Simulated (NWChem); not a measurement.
|  | SMILES | formula | geometry optimised at |
|---|---|---|---|
| A | C1CC1C#C | C5H6 | PBE0/def2-SVP |
| B | B(F)Br | BHBrF | PBE0/def2-SVP |
| C | C#CC(F)(F)C#C | C5H2F2 | PBE0/def2-SVP |
| D | [F][Al]([SH])[Cl] | AlHSClF | PBE0/def2-SVP |

Q: Rank by dipole moment, lowest first, as NWChem gives it at PBE/6-31G*. Flexible species stand in one conformer each, which need not be the lowest.

A: B (0.61 D), A (0.89 D), D (1.25 D), C (2.06 D)
